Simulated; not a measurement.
A self-consistent single point of K₂MgCl₄ (I4/mmm, 7 atoms in the cell) with the unnamed code

Computed with LDA (PW92), default PAW files made with PBE (plane waves; the unnamed code).

The input file:

Input for the unnamed code:
```yaml
# K2MgCl4
crystal:
  lattice:
    - [-2.456204, 2.456204, 8.604995]
    - [2.456204, -2.456204, 8.604995]
    - [2.456204, 2.456204, -8.604995]
  atoms:
    - { symbol: Mg, position: [0.000000, 0.000000, 0.000000] }
    - { symbol: K, position: [0.360750, 0.360750, 0.000000] }
    - { symbol: K, position: [0.639250, 0.639250, 0.000000] }
    - { symbol: Cl, position: [0.500000, 0.000000, 0.500000] }
    - { symbol: Cl, position: [0.000000, 0.500000, 0.500000] }
    - { symbol: Cl, position: [0.182400, 0.182400, 0.000000] }
    - { symbol: Cl, position: [0.817600, 0.817600, 0.000000] }
kpoints:
  mp_grid: { grid: [7, 7, 7] }
hamiltonian:
  xc: lda
  pseudopotentials: { kind: paw }
scf:
  occupations: { method: gaussian, width: 0.02 Ry }
output:
  forces: true
  eigenvalues: true
  stress: true
```

Output (repeated stretches shortened):

```
WARN basis.ecutwfc = 420 eV, the default
WARN dft: RAYON_NUM_THREADS=1 ignored (pool sized by the plan → 1); use --threads N
basis.fft_grid_basis auto: the FFT boxes are laid along the combinations [[1, 0, 1], [0, 1, 1], [0, 0, 1]] of the cell's own vectors, 4.912, 4.912 and 9.280 Å …
Pseudopotentials: kind: paw
Pseudopotential: Mg, paw, valence charge 10
Pseudopotential: K, paw, valence charge 9
Pseudopotential: Cl, paw, valence charge 7
Crystal: 7 atoms, lattice volume = 207.654 Å³
Basis set: ecut = 420 eV, 4089 PW (Γ), FFT grids on a1+a3, a2+a3, a3
Bands: 35, of which v1, the nominal top of the filled ones, is band 28 counted from 1 (27 counted from 0)
Symmetry: 16 space group operations
Space group: I4/mmm (ITA 139), of the structure as read, at distance tolerance 5.9e-5 Å
k-points: 40 of 343
PAW frozen core: Mg, regenerated for the run's functional, and the local potential with it
PAW frozen core: K, regenerated for the run's functional, and the local potential with it
PAW frozen core: Cl, regenerated for the run's functional, and the local potential with it
Initial density: superposition of atomic densities (neutral atoms: chi_scale 0, normalization atom), corrected by the library's trained network
Initial wavefunctions: pseudopotential atomic-orbital guess
Eigensolver: davidson
Functional: x = slater, c = lda
SCF iter   1: F=—  HF=-9082.860227 eV  |F-HF|=—  |Δ(HF+E_count)|=         —  Δρ=6.15e-3  dr2=8.98e-2  ethr=1.77e-3  ⟨swp⟩=8.3  Hψ=6695  notcnv=0
all-band conjugate gradients solve this SCF's bands
preconditioner: auto → Resta (q_TF=auto, 2.193 Å⁻¹)
SCF iter   2: F=—  HF=-9082.831869 eV  |F-HF|=—  |Δ(HF+E_count)|=   2.84e-2  Δρ=3.01e-3  dr2=1.84e-2  ethr=1.60e-4  ⟨swp⟩=2.7  Hψ=2847  notcnv=0  defer=6
SCF iter   3: F=—  HF=-9082.825768 eV  |F-HF|=—  |Δ(HF+E_count)|=   6.10e-3  Δρ=5.66e-4  dr2=1.06e-3  ethr=3.29e-5  ⟨swp⟩=2.8  Hψ=2305  notcnv=0  defer=6
SCF iter   4: F=—  HF=-9082.825567 eV  |F-HF|=—  |Δ(HF+E_count)|=   2.01e-4  Δρ=1.34e-4  dr2=5.59e-5  ethr=1.89e-6  ⟨swp⟩=2.6  Hψ=2041  notcnv=0  defer=6
SCF iter   5: F=—  HF=-9082.825658 eV  |F-HF|=—  |Δ(HF+E_count)|=   9.15e-5  Δρ=5.73e-5  dr2=1.08e-5  ethr=9.97e-8  ⟨swp⟩=2.0  Hψ=2178  notcnv=0  defer=6
SCF iter   6: F=—  HF=-9082.825657 eV  |F-HF|=—  |Δ(HF+E_count)|=   1.37e-6  Δρ=9.64e-6  dr2=2.53e-7  ethr=1.92e-8  ⟨swp⟩=2.0  Hψ=2106  notcnv=0  defer=6
SCF iter   7: F=-9082.825657 eV  HF=-9082.825657 eV  |F-HF|=6.71e-9  |Δ(HF+E_count)|=   1.24e-7  Δρ=2.98e-6  dr2=1.99e-8  ethr=1.79e-10  ⟨swp⟩=12.9  Hψ=7070  notcnv=0
SCF 1 converged in 7 iterations: F = -9082.825657 eV  dr2 = 1.99e-8
SCF converged after 7 iterations
Free energy (F): -9082.825657 eV
Harris-Foulkes:  -9082.825657 eV  (|F-HF|=6.71e-9)
Internal energy: -9082.825657 eV  (E = F + TS)
E sigma→0 (E₀):  -9082.825657 eV
Fermi energy:    2.650008 eV
--- Per-component energies (eV) ---
  E_band       = -730.565827
  E_kinetic    = 1223.673388
  E_local      = -4304.194700  (includes V_loc(G=0)·N_el)
  E_nonlocal   = 246.891871
  E_hartree    = 1517.196182
  E_xc         = -716.422127
  E_vxc        = -847.749432  (∫ρ·V_xc dr)
  E_paw        = -4258.018381  (= ΣΔE_a)
  E_vpaw       = -83.580355  (= ΣTr[D̂ρ^β])
  E_aug_tail   = 0.000391  (compensation charges beyond the density's cutoff)
  E_ewald      = -2793.379729
  E_core_change = 1.427446  (= ΣΔE_core)
  E_smearing   = -0.000000  (= −TS)
  E_closure    = -0.000000  (closes the sum)
  Σ components = -9082.825657   (vs F -9082.825657, Δ=0.00e0)
--- Forces (eV/Å), atoms counted from 1 ---
  atom   1  Mg     0.00000000     0.00000000     0.00000000
  atom   2  K      0.00000000    -0.00000000    -0.40366139
  atom   3  K      0.00000000    -0.00000000     0.40366139
  atom   4  Cl     0.00000000     0.00000000     0.00000000
  atom   5  Cl     0.00000000    -0.00000000     0.00000000
  atom   6  Cl     0.00000000     0.00000000    -1.05854198
  atom   7  Cl     0.00000000     0.00000000     1.05854198
  max |Σ_I F_I| component: 2.22e-16 eV/Å
--- Stress (GPa, compression-positive) ---
       -3.167874      -0.000000       0.000000
       -0.000000      -3.167874       0.000000
        0.000000       0.000000      -5.766568
  P = ⅓ Tr σ = -4.0341 GPa (-40.341 kbar)
  The stress holds the Pulay correction. Without it, at fixed plane waves, as pw.x and ABINIT print it: P = -4.0372 GPa
--- Band table (eV; the first three rows and the last of 40) ---
  k-point 0: bands = ["-73.6042", "-41.0380", "-41.0244", "-41.0244", "-26.5708", "-26.5689", "-13.4990", "-12.7866", "-11.0067", "-10.8330", "-10.2427", "-10.2427", "-10.2419", "-10.2419", "-10.2046", "-10.1159", "-2.8473", "-2.8473", "-1.8387", [...]
  k-point 1: bands = ["-73.6042", "-41.0380", "-41.0245", "-41.0245", "-26.5703", "-26.5687", "-13.4304", "-12.8503", "-11.0037", "-10.8670", "-10.2484", "-10.2462", "-10.2399", "-10.2332", "-10.1707", "-10.1176", "-3.0791", "-2.5477", "-1.7546", [...]
  k-point 2: bands = ["-73.6042", "-41.0380", "-41.0246", "-41.0246", "-26.5694", "-26.5682", "-13.2670", "-12.9864", "-10.9700", "-10.9029", "-10.2613", "-10.2508", "-10.2373", "-10.2324", "-10.1475", "-10.1397", "-3.6121", "-1.9171", "-1.8321", [...]
  k-point 39: bands = ["-73.6042", "-41.0380", "-41.0245", "-41.0244", "-26.5697", "-26.5697", "-13.4649", "-12.8208", "-11.0034", "-10.8350", "-10.2515", "-10.2473", "-10.2469", "-10.2359", "-10.1714", "-10.1376", "-2.8617", "-2.7942", "-1.7477", [...]
```

The run converged in 7 iterations.

The starting cell was generated: these elements placed on a structure prototype, without a prior relaxation; it need not be a known phase or ordering of this composition. With a pressure of about -4 GPa the cell is away from its equilibrium volume at this level. Forces in this geometry exceed 1 eV/Å. The unnamed code's pressure includes its estimate of the finite-basis (Pulay) stress.
